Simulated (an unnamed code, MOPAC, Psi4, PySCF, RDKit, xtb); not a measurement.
Complex: CH4 (SMILES C) (first 5 atoms) with C3H8O (SMILES CC(C)O); geometry from B3LYP-D3(BJ)/def2-TZVP, rigid monomers moved along the line of their centres of mass till H3···O9 is 3.61 Å.
(charge 0, multiplicity 1):
```tsv
atom	x (Å)	y (Å)	z (Å)
C	-0.0238	0.0860	0.2567
H	0.5508	0.9970	0.4247
H	-0.0284	-0.5165	1.1637
H	-1.0466	0.3504	-0.0104
H	0.4270	-0.4768	-0.5603
C	1.2728	0.7008	5.2321
C	0.0124	-0.1160	5.4826
C	-1.2533	0.6424	5.1297
O	0.0055	-1.3106	4.6901
H	1.2780	1.6047	5.8448
H	1.3334	0.9913	4.1819
H	2.1687	0.1263	5.4820
H	-0.0263	-0.3938	6.5450
H	-2.1300	0.0162	5.2961
H	-1.2365	0.9386	4.0795
H	-1.3449	1.5399	5.7434
H	0.8186	-1.7978	4.8613
```

```csv
level,interaction energy (kcal/mol),cost
MMFF94,-0.32,-
UFF,-0.56,-
GFN-FF,-0.45,-
AM1,0.00,-
PM3,-0.12,-
PM6,-0.15,-
PM7,-0.67,-
GFN1-xTB,-0.46,-
GFN2-xTB,-0.60,-
HF/STO-3G (no counterpoise),-0.08,-
HF/3-21G (no counterpoise),-0.35,-
HF/6-31G*,-0.10,-
HF/6-31G* (no counterpoise),-0.34,-
HF/aug-cc-pVDZ,-0.11,-
PBE/def2-TZVPPD,-0.33,×1
PBE-D3(BJ)/def2-TZVPPD,-0.70,×1
PBE-D4/def2-TZVPPD,-0.71,×1
BP86/6-31G* (no counterpoise),-0.22,-
r2SCAN/def2-TZVPPD,-0.28,×2
r2SCAN-D3(BJ)/def2-TZVPPD,-0.54,×2
r2SCAN-D4/def2-TZVPPD,-0.53,×2
B3LYP/3-21G (no counterpoise),-0.37,-
B3LYP/6-31G*,-0.05,-
B3LYP/6-31G* (no counterpoise),-0.39,-
B3LYP/def2-TZVPPD,0.00,×2
B3LYP-D3(BJ)/def2-TZVPPD,-0.48,×2
B3LYP-D4/def2-TZVPPD,-0.48,×2
PBE0/def2-TZVPPD,-0.28,×2
PBE0-D3(BJ)/def2-TZVPPD,-0.66,×2
PBE0-D4/def2-TZVPPD,-0.65,×2
M06-2X/6-31G* (no counterpoise),-0.71,-
wB97X-V/def2-TZVPPD,-0.57,×4
wB97M-V/def2-TZVPPD,-0.54,×4
MP2/6-31G*,-0.31,-
MP2/6-31G* (no counterpoise),-0.66,-
MP2/aug-cc-pVDZ,-0.51,×1
SCS-MP2/aug-cc-pVDZ,-0.41,-
SAPT0/jun-cc-pV(D+d)Z,-0.41,-
```

The rows run from -0.71 (M06-2X/6-31G* (no counterpoise)) to 0.00 kcal/mol (B3LYP/def2-TZVPPD). The dispersion term adds -0.37 in PBE-D3(BJ), -0.38 in PBE-D4, -0.26 in r2SCAN-D3(BJ). The 6 functionals in def2-TZVPPD without D3 or D4 span 0.57, from wB97X-V to B3LYP.

Interaction energies are E(AB) − E(A) − E(B) at the monomers' geometry in the complex; basis-set methods are counterpoise corrected. Rows marked so take none. RDKit's UFF carries no charges.

Cores are frozen in the correlated methods. Rows in 3-21G, 6-31G*, STO-3G carry no dispersion term and start afresh at each structure (6-31G* with six Cartesian d functions). MP2/6-31G* freezes PySCF's default core. The state that AM1, PM3, PM6, PM7 reach isn't checked; PM7 holds dispersion and hydrogen-bond terms.

Run with the unnamed code (Gaussian basis) for Hartree–Fock, density functionals and correlated methods; MOPAC for AM1, PM3, PM6, PM7 (differences of heats of formation); Psi4 for SAPT; PySCF for 3-21G rows, 6-31G* rows, STO-3G rows, the dispersion terms; RDKit for the force fields; xtb for the GFN methods. Values without a source in brackets are computed.

Costs are rough ratios of core time to PBE/def2-TZVPPD (about 17 s over the structures, on one shared machine); a dash marks a level with no comparable run of its own.

The unnamed code is an electronic-structure program.
